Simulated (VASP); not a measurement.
# HfCoN2 with LDA + U: from relaxation to properties, part 6 of 8

Wanted: the relaxed cell of HfCoN2 and its properties. The cell is invented: it takes the structure of a Materials Project entry for HfTiN2 (space group 166 there), with some of its atoms replaced by other elements, volume scaled by an estimate. It may not be a known or stable phase. Left out of this account: 1 further run (optics: it ended just at its time limit, and its output was not read). The atoms of the start are displaced at random from the sites of a R-3m cell.

VASP 6.6.1, plane waves and PAW; the level of theory is named at each step.

Still holding for the runs below: The cell holds one magnetic atom, so no antiferromagnetic order fits into it. The valence top and the conduction bottom belong to opposite spins.

So far, gap on the k-mesh (eV): step 2 (rough relaxation of the start cell) 1.39; step 3 (full relaxation (LDA + U)) 1.52; step 4 (single point with fields (LDA + U)) 1.51; step 6 (total and projected DOS (LDA + U)) 1.37.

## 7. Volume scan with LDA + U, volume scale 0.94

Level of this step: LDA, DFT+U (Co d 6.2 eV, Hf d 7 eV), spin-polarised from a ferromagnetic start; plane waves and PAW (Hf_pv, Co, N); invented cell (VASP).

An equation of state needs energies on both sides of the minimum, all on one mesh and cutoff.

File INCAR:

```
SYSTEM = HfCoN2
PREC = Accurate
ENCUT = 520
EDIFF = 1E-06
NELM = 100
ISMEAR = -1
SIGMA = 0.05
LREAL = .FALSE.
ALGO = Normal
GGA = CA
NBANDS = 22
ISPIN = 2
MAGMOM = 0.055 2.699 0.099 0.099
LDAU = .TRUE.
LDAUTYPE = 2
LDAUL = 2 2 -1
LDAUU = 7 6.2 0
LDAUJ = 0 0 0
LDAUPRINT = 1
LASPH = .TRUE.
LMAXMIX = 4
LORBIT = 11
LWAVE = .FALSE.
LCHARG = .FALSE.
KPAR = 2
ISIF = 2
```

File POSCAR:

```
HfCoN2
1.0
    1.5740607518      0.9087843970      4.7883197657
   -1.5740607518      0.9087843970      4.7883197657
    0.0000000000     -1.8175687940      4.7883197657
Hf Co N
1 1 2
Direct
    0.5000000000      0.5000000000      0.5000000000
    0.0000000000      0.0000000000      0.0000000000
    0.7506245350      0.7506245350      0.7506245350
    0.2493754650      0.2493754650      0.2493754650
```

File KPOINTS:

```
Automatic mesh
0
Gamma
7 7 7
0 0 0
```

Potentials, in the order of the species: Hf_pv, Co and N (LDA family, release 64).

The run is started by

```
> mpirun -np 2 vasp_std
```

The log of the run:

```text
[... set-up lines as in an earlier step ...]
 entering main loop
       N       E                     dE             d eps       ncg     rms          rms(c)
DAV:   1     0.191262562173E+03    0.19126E+03   -0.14238E+04  3944   0.143E+03
DAV:   2    -0.216059543810E+02   -0.21287E+03   -0.19710E+03  4128   0.351E+02
DAV:   3    -0.389604824880E+02   -0.17355E+02   -0.16904E+02  4808   0.993E+01
DAV:   4    -0.393574010207E+02   -0.39692E+00   -0.39601E+00  4490   0.149E+01
DAV:   5    -0.393686665146E+02   -0.11265E-01   -0.11262E-01  5190   0.255E+00    0.689E+01
DAV:   6    -0.343907120754E+02    0.49780E+01   -0.68232E+01  5584   0.108E+02    0.540E+01
DAV:   7    -0.323690017455E+02    0.20217E+01   -0.49610E+01  4734   0.117E+02    0.487E+01
DAV:   8    -0.322942347460E+02    0.74767E-01   -0.41225E+00  5338   0.256E+01    0.213E+01
DAV:   9    -0.324137393671E+02   -0.11950E+00   -0.61347E+00  5798   0.324E+01    0.524E+00
DAV:  10    -0.326918541950E+02   -0.27811E+00   -0.86249E-01  5586   0.770E+00    0.288E+00
DAV:  11    -0.328386450581E+02   -0.14679E+00   -0.19480E-01  5328   0.550E+00    0.134E+00
DAV:  12    -0.328737257101E+02   -0.35081E-01   -0.55519E-02  5800   0.238E+00    0.807E-01
DAV:  13    -0.328835281155E+02   -0.98024E-02   -0.20918E-02  6012   0.139E+00    0.384E-01
DAV:  14    -0.328986528960E+02   -0.15125E-01   -0.52225E-02  5604   0.162E+00    0.235E-01
DAV:  15    -0.329010519742E+02   -0.23991E-02   -0.52265E-03  5882   0.800E-01    0.172E-01
DAV:  16    -0.329024266619E+02   -0.13747E-02   -0.81364E-03  5160   0.648E-01    0.105E-01
DAV:  17    -0.329027098436E+02   -0.28318E-03   -0.19608E-03  5300   0.347E-01    0.649E-02
DAV:  18    -0.329027557987E+02   -0.45955E-04   -0.15498E-04  5948   0.156E-01    0.165E-02
DAV:  19    -0.329027717506E+02   -0.15952E-04   -0.86750E-05  5528   0.728E-02    0.192E-02
DAV:  20    -0.329027726224E+02   -0.87182E-06   -0.14988E-05  4166   0.293E-02    0.481E-03
DAV:  21    -0.329027731067E+02   -0.48436E-06   -0.10927E-06  2712   0.113E-02
   1 F= -.32902773E+02 E0= -.32902773E+02  d E =-.143186E-07  mag=     3.0000
```

Run time: 3.2 min. Hardware: 2 MPI ranks of AMD EPYC 7R43, shared host; peak memory 0.44 GiB.

From OUTCAR (step 7):

```text
   ENCUT  =  520.0 eV  38.22 Ry    6.18 a.u.   9.52  9.52  9.52*2*pi/ulx,y,z

   NELECT =      29.0000    total number of electrons

atom =   1  type =  1  l = 2

 onsite density matrix

spin component  1

  0.1588 -0.0000  0.0000  0.0741  0.0000
 -0.0000  0.1798 -0.0000  0.0000  0.0741
  0.0000 -0.0000  0.0901 -0.0000 -0.0000
  0.0741  0.0000 -0.0000  0.1798 -0.0000
  0.0000  0.0741 -0.0000 -0.0000  0.1588

spin component  2

  0.1529 -0.0000  0.0000  0.0657  0.0000
 -0.0000  0.1723 -0.0000  0.0000  0.0657
  0.0000 -0.0000  0.0853 -0.0000 -0.0000
  0.0657  0.0000 -0.0000  0.1723 -0.0000
  0.0000  0.0657 -0.0000 -0.0000  0.1529

 occupancies and eigenvectors

  o =  0.0853  v =  0.0000  0.0000  0.0000  0.0000  0.0000 -0.0000 -0.0000  1.0000  0.0000  0.0000      0.0000  0.0000  0.0000  0.0000  0.0000  0.0000  0.0000  0.0000  0.0000  0.0000
  o =  0.0901  v = -0.0000 -0.0000  1.0000  0.0000  0.0000  0.0000  0.0000  0.0000  0.0000  0.0000      0.0000  0.0000  0.0000  0.0000  0.0000  0.0000  0.0000  0.0000  0.0000  0.0000
  o =  0.0945  v = -0.0000  0.6557  0.0000  0.0000 -0.7550  0.0000  0.0000  0.0000  0.0000  0.0000      0.0000  0.0000  0.0000  0.0000  0.0000  0.0000  0.0000  0.0000  0.0000  0.0000
  o =  0.0945  v =  0.7550  0.0000  0.0000 -0.6557 -0.0000  0.0000  0.0000  0.0000  0.0000  0.0000      0.0000  0.0000  0.0000  0.0000  0.0000  0.0000  0.0000  0.0000  0.0000  0.0000
  o =  0.0961  v =  0.0000  0.0000  0.0000  0.0000  0.0000 -0.0000  0.6536  0.0000  0.0000 -0.7568      0.0000  0.0000  0.0000  0.0000  0.0000  0.0000  0.0000  0.0000  0.0000  0.0000
  o =  0.0961  v =  0.0000  0.0000  0.0000  0.0000  0.0000  0.7568  0.0000  0.0000 -0.6536 -0.0000      0.0000  0.0000  0.0000  0.0000  0.0000  0.0000  0.0000  0.0000  0.0000  0.0000
  o =  0.2290  v =  0.0000  0.0000  0.0000  0.0000  0.0000 -0.0000 -0.7568  0.0000 -0.0000 -0.6536      0.0000  0.0000  0.0000  0.0000  0.0000  0.0000  0.0000  0.0000  0.0000  0.0000
  o =  0.2290  v =  0.0000  0.0000  0.0000  0.0000  0.0000 -0.6536  0.0000 -0.0000 -0.7568  0.0000      0.0000  0.0000  0.0000  0.0000  0.0000  0.0000  0.0000  0.0000  0.0000  0.0000
  o =  0.2441  v = -0.0000 -0.7550  0.0000 -0.0000 -0.6557  0.0000  0.0000  0.0000  0.0000  0.0000      0.0000  0.0000  0.0000  0.0000  0.0000  0.0000  0.0000  0.0000  0.0000  0.0000
  o =  0.2441  v = -0.6557  0.0000 -0.0000 -0.7550  0.0000  0.0000  0.0000  0.0000  0.0000  0.0000      0.0000  0.0000  0.0000  0.0000  0.0000  0.0000  0.0000  0.0000  0.0000  0.0000

atom =   2  type =  2  l = 2

 onsite density matrix

spin component  1

  0.9838 -0.0000  0.0000  0.0299  0.0000
 -0.0000  1.0112 -0.0000  0.0000  0.0299
  0.0000 -0.0000  0.9715 -0.0000 -0.0000
  0.0299  0.0000 -0.0000  1.0112 -0.0000
  0.0000  0.0299 -0.0000 -0.0000  0.9838

spin component  2

  0.5393 -0.0000  0.0000 -0.3873 -0.0000
 -0.0000  0.5827  0.0000 -0.0000 -0.3873
  0.0000  0.0000  0.0552  0.0000 -0.0000
 -0.3873 -0.0000  0.0000  0.5827 -0.0000
 -0.0000 -0.3873 -0.0000 -0.0000  0.5393

 occupancies and eigenvectors

  o =  0.0552  v =  0.0000  0.0000  0.0000  0.0000  0.0000  0.0000 -0.0000 -1.0000  0.0000 -0.0000      0.0000  0.0000  0.0000  0.0000  0.0000  0.0000  0.0000  0.0000  0.0000  0.0000
  o =  0.1731  v =  0.0000  0.0000  0.0000  0.0000  0.0000  0.0000  0.6870 -0.0000  0.0000  0.7267      0.0000  0.0000  0.0000  0.0000  0.0000  0.0000  0.0000  0.0000  0.0000  0.0000
  o =  0.1731  v =  0.0000  0.0000  0.0000  0.0000  0.0000 -0.7267  0.0000 -0.0000 -0.6870  0.0000      0.0000  0.0000  0.0000  0.0000  0.0000  0.0000  0.0000  0.0000  0.0000  0.0000
  o =  0.9489  v =  0.0000  0.0000  0.0000  0.0000  0.0000  0.0000 -0.7267 -0.0000 -0.0000  0.6870      0.0000  0.0000  0.0000  0.0000  0.0000  0.0000  0.0000  0.0000  0.0000  0.0000
  o =  0.9489  v =  0.0000  0.0000  0.0000  0.0000  0.0000  0.6870  0.0000 -0.0000 -0.7267 -0.0000      0.0000  0.0000  0.0000  0.0000  0.0000  0.0000  0.0000  0.0000  0.0000  0.0000
  o =  0.9646  v =  0.0000 -0.5406  0.0000 -0.0000  0.8413  0.0000  0.0000  0.0000  0.0000  0.0000      0.0000  0.0000  0.0000  0.0000  0.0000  0.0000  0.0000  0.0000  0.0000  0.0000
  o =  0.9646  v = -0.8413  0.0000  0.0000  0.5406  0.0000  0.0000  0.0000  0.0000  0.0000  0.0000      0.0000  0.0000  0.0000  0.0000  0.0000  0.0000  0.0000  0.0000  0.0000  0.0000
  o =  0.9715  v =  0.0000 -0.0000 -1.0000  0.0000  0.0000  0.0000  0.0000  0.0000  0.0000  0.0000      0.0000  0.0000  0.0000  0.0000  0.0000  0.0000  0.0000  0.0000  0.0000  0.0000
  o =  1.0304  v =  0.0000  0.8413 -0.0000 -0.0000  0.5406  0.0000  0.0000  0.0000  0.0000  0.0000      0.0000  0.0000  0.0000  0.0000  0.0000  0.0000  0.0000  0.0000  0.0000  0.0000
  o =  1.0304  v =  0.5406  0.0000  0.0000  0.8413  0.0000  0.0000  0.0000  0.0000  0.0000  0.0000      0.0000  0.0000  0.0000  0.0000  0.0000  0.0000  0.0000  0.0000  0.0000  0.0000

 E-fermi :   8.4098

 spin component 1
 k-point     1 :       0.0000    0.0000    0.0000
  band No.  band energies     occupation
    ...
     12       5.1982      1.00000
     13       5.1982      1.00000
     14       6.8206      1.00000
     15       6.8206      1.00000
     16       7.1175      1.00000
     17      12.0016      0.00000
     18      12.0852      0.00000
     19      12.0852      0.00000
     20      13.2549      0.00000
     21      13.3716      0.00000
    ...

 k-point     2 :       0.1429    0.0000    0.0000
  band No.  band energies     occupation
    ...
     12       4.3228      1.00000
     13       5.1749      1.00000
     14       5.9018      1.00000
     15       6.7278      1.00000
     16       7.5545      1.00000
     17      11.4965      0.00000
     18      12.5937      0.00000
     19      12.9190      0.00000
     20      13.2856      0.00000
     21      14.3282      0.00000
    ...

  Total        4.5004686      4.5004686      3.6484181      0.0000000      0.0000000      0.0000000
  in kB      175.4492716    175.4492709    142.2323658      0.0000000      0.0000000      0.0000000
  external PRESSURE =     164.3769695 kB  Pullay stress =       0.0000000 kB

 POSITION                                       TOTAL-FORCE (eV/Angst)
 -----------------------------------------------------------------------------------
      0.00000      0.00000      7.18248         0.000000      0.000000      0.000000
      0.00000      0.00000      0.00000         0.000000     -0.000000     -0.000000
      0.00000      0.00000     10.78269         0.000000     -0.000000     -0.537917
      0.00000      0.00000      3.58227         0.000000     -0.000000      0.537917
 -----------------------------------------------------------------------------------
    total drift:                               -0.000000     -0.000000      0.000000

  FREE ENERGIE OF THE ION-ELECTRON SYSTEM (eV)
  ---------------------------------------------------
  free  energy   TOTEN  =       -32.9027731067 eV

  energy  without entropy=      -32.9027730924  energy(sigma->0) =      -32.90277310

 magnetization (x)
# of ion       s       p       d       tot
------------------------------------------
    1        0.008   0.022   0.031   0.061
    2        0.012   0.013   2.658   2.683
    3        0.015   0.094   0.000   0.109
    4        0.015   0.094   0.000   0.109
--------------------------------------------------
tot          0.050   0.222   2.690   2.962

[... 3 parts as in an earlier step ...]

[... 18 further parts left out ...]
```

The scan keeps the cell's shape and the fractional positions fixed.

Numbers from this step:

- bands: 22
- irreducible k-points: 44
- free energy (TOTEN): -32.90 eV
- Fermi energy: 8.410 eV
- pressure: 16.44 GPa
- valence top at k: 0.4286, 0.4286, 0.4286
- conduction bottom at k: -0.4286, -0.4286, 0.1429
- least direct gap on the k-mesh, within one spin: 2.267 eV
- gap on the k-mesh: 1.503 eV

Force by atom:

```tsv
atom	x (eV/Å)	y (eV/Å)	z (eV/Å)	size
Hf1	0.000	0.000	0.000	0.000
Co2	0.000	0.000	0.000	0.000
N3	0.000	0.000	-0.538	0.538
N4	0.000	0.000	0.538	0.538
```

The pressure here is 16.44 GPa.

[end of part 6 of 8]

[Lines on the potential files, build, host, timing and source positions are cut from VASP's logs without a mark.]

[Logs are printed without paths, hosts, clocks, repeated set-up lines and the standing remarks that a program may print on its own settings, such as how far it seeks lower states.]

[Hosts, paths, dates, database ids (printed as entryN), source tags and the programs' standing remarks are cut or masked in the printed files.]

[A measured line is paired with the nearest computed mode of its activity, which favours agreement.]

[In band tables of VASP the shares of atoms and orbitals are scaled to a sum of 1 inside the atoms' spheres.]
